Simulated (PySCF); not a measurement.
**Exercise with solution: dipole moment from atomic charges**

C₂H₃BF₂O, SMILES FB1[C@@H](CO1)F. Atoms are numbered in the order given.

```xyz
9

F      2.0003    -0.2677     0.3568
B      0.7274    -0.3164     0.0327
O     -0.0659    -1.4199     0.0555
C     -1.2373    -0.6155    -0.3143
C     -0.4159     0.6821    -0.4737
F     -0.7962     1.7219     0.3476
H     -1.7104    -1.0228    -1.2205
H     -1.9583    -0.5678     0.5152
H     -0.3583     1.0444    -1.5135
```
Charge 0, spin multiplicity 1.

Geometry: B3LYP-D3(BJ)/def2-SVP. The structure was generated by enumeration; whether it is a known compound was not checked.

Charges (e) from PySCF with PBE/def2-TZVP:

```
atom  Mulliken     IAO
----  --------  ------
F1      -0.203  -0.268
B2       0.355   0.591
O3      -0.222  -0.399
C4      -0.025  -0.070
C5      -0.031  -0.025
F6      -0.195  -0.301
H7       0.107   0.155
H8       0.118   0.162
H9       0.095   0.154
```

The dipole moment of the full density is 1.98 D.

Question: What dipole moment does each set of point charges give, and which comes closer to that of the density?

Answer: 
μ = Σ q r, and 1 e Å = 4.8032 D.
Mulliken: Σ q r = (-0.382, -0.162, -0.332) e Å, |μ| = 2.55 D.
IAO: Σ q r = (-0.381, -0.131, -0.508) e Å, |μ| = 3.11 D.
Mulliken comes closer in size. Point charges leave out the atoms' own dipoles (lone pairs, polarised bonds); fits to the potential absorb them, partitions of the density don't.
